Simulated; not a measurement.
DFT, PBE, plane waves, the program's default PAW files: Au, long cell, atoms displaced (from the phase in space group 229, mp-2647062) (Au10), 10 atoms. Basis and mesh were picked for this test and aren't claimed converged.

```json
{
  "cell": "2.87, 2.87, 28.70 Å; 109.5, 109.5, 109.5°",
  "distance_to_the_nearest_atom": "2.80 to 2.87 Å",
  "task": "single point",
  "k mesh": "10×10×1",
  "hamiltonian.xc": "pbe",
  "kind_of_files": "paw",
  "scf.occupations.method": "fermi_dirac",
  "scf.occupations.width": "0.1 eV",
  "output.forces": "true",
  "binding of workers (--pin)": "off",
  "k-point pools (--kpoint-pools)": "1",
  "memory maximum (--max-ram)": "8GiB",
  "accuracy": "medium (default)",
  "basis.precision": "auto (default)",
  "basis.xc_grid": "2 (default)",
  "scf.eigensolver.kind": "auto (default)",
  "scf.mixing.algorithm": "auto (default)",
  "scf.mixing.preconditioner": "auto (default)",
  "scf.convergence.dr2_threshold": "1.82071e-07 (default)",
  "scf.lower_state_search": "light (default)",
  "k-points after symmetry": "52",
  "bands_at_the_start": "106",
  "electrons": "190",
  "plane waves at Γ": "3585",
  "cutoff (eV)": "420",
  "FFT grid": "20×20×192",
  "symmetry_operations": "1"
}
```

One run each. The counts of a restarted run leave out the earlier run.

All on 4 threads. Base settings, kept where nothing else is said: earlier_run = none (default) (scf.initial_density.chi_scale, scf.initial_density.normalization, checkpoint.read, checkpoint.density_extrapolation, kpoints.initial_grid not set). The settings tried:
- checkpoint.read = first.ck, earlier_run = first_atom_moved_ang=0.1 orbitals_saved=false
- scf.initial_density.chi_scale = 0.1
- kpoints.initial_grid = auto
- checkpoint.read = first.ck, earlier_run = first_atom_moved_ang=0 orbitals_saved=false kpoints.mp_grid.grid=5×5×1
- checkpoint.read = first.ck, earlier_run = first_atom_moved_ang=0.1 orbitals_saved=false, checkpoint.density_extrapolation = follow_atoms
- checkpoint.read = first.ck, earlier_run = first_atom_moved_ang=0.03 orbitals_saved=false
- checkpoint.read = first.ck, earlier_run = first_atom_moved_ang=0 orbitals_saved=true scf.convergence.dr2_threshold=0.001
- the base settings
- scf.initial_density.chi_scale = 0, scf.initial_density.normalization = cell
- checkpoint.read = first.ck, earlier_run = first_atom_moved_ang=0 orbitals_saved=false scf.convergence.dr2_threshold=0.001
- checkpoint.read = first.ck, earlier_run = first_atom_moved_ang=0 orbitals_saved=false hamiltonian.xc=lda
- checkpoint.read = first.ck, earlier_run = first_atom_moved_ang=0.1 orbitals_saved=false, checkpoint.density_extrapolation = none
- checkpoint.read = first.ck, earlier_run = first_atom_moved_ang=0.3 orbitals_saved=false
- checkpoint.read = first.ck, earlier_run = first_atom_moved_ang=0.03 orbitals_saved=true, checkpoint.density_extrapolation = none

### Question
Name the extremes by SCF iterations (all cycles of the run, searches included): fewest, most, and any that don't converge.

### Answer
Fewest SCF iterations (all cycles of the run, searches included): checkpoint.read = first.ck, earlier_run = first_atom_moved_ang=0 orbitals_saved=false scf.convergence.dr2_threshold=0.001 (2); checkpoint.read = first.ck, earlier_run = first_atom_moved_ang=0 orbitals_saved=true scf.convergence.dr2_threshold=0.001 (2). Most among those that reach the base run's result: checkpoint.read = first.ck, earlier_run = first_atom_moved_ang=0.1 orbitals_saved=false, checkpoint.density_extrapolation = none (17); kpoints.initial_grid = auto (14); checkpoint.read = first.ck, earlier_run = first_atom_moved_ang=0.03 orbitals_saved=true, checkpoint.density_extrapolation = none (14). All converged.

| setting | SCF iterations (all cycles of the run, searches included) | applications of H to a band | end |
|---|---|---|---|
| checkpoint.read = first.ck, earlier_run = first_atom_moved_ang=0 orbitals_saved=false scf.convergence.dr2_threshold=0.001 | 2 | 53501 | converged |
| checkpoint.read = first.ck, earlier_run = first_atom_moved_ang=0 orbitals_saved=true scf.convergence.dr2_threshold=0.001 | 2 | 33237 | converged |
| the base settings | 6 | 67666 | converged |
| checkpoint.read = first.ck, earlier_run = first_atom_moved_ang=0.03 orbitals_saved=false | 6 | 74697 | converged |
| checkpoint.read = first.ck, earlier_run = first_atom_moved_ang=0 orbitals_saved=false hamiltonian.xc=lda | 6 | 76003 | converged |
| checkpoint.read = first.ck, earlier_run = first_atom_moved_ang=0.1 orbitals_saved=false | 7 | 76766 | converged |
| checkpoint.read = first.ck, earlier_run = first_atom_moved_ang=0.1 orbitals_saved=false, checkpoint.density_extrapolation = follow_atoms | 7 | 76766 | converged |
| checkpoint.read = first.ck, earlier_run = first_atom_moved_ang=0 orbitals_saved=false kpoints.mp_grid.grid=5×5×1 | 7 | 93110 | converged |
| checkpoint.read = first.ck, earlier_run = first_atom_moved_ang=0.3 orbitals_saved=false | 8 | 80724 | converged |
| scf.initial_density.chi_scale = 0.1 | 9 | 93603 | converged |
| scf.initial_density.chi_scale = 0, scf.initial_density.normalization = cell | 9 | 93603 | converged |
| checkpoint.read = first.ck, earlier_run = first_atom_moved_ang=0.03 orbitals_saved=true, checkpoint.density_extrapolation = none | 14 | 123464 | converged |
| kpoints.initial_grid = auto | 14 | 95952 | converged |
| checkpoint.read = first.ck, earlier_run = first_atom_moved_ang=0.1 orbitals_saved=false, checkpoint.density_extrapolation = none | 17 | 199867 | converged |

Keys are those of the program.
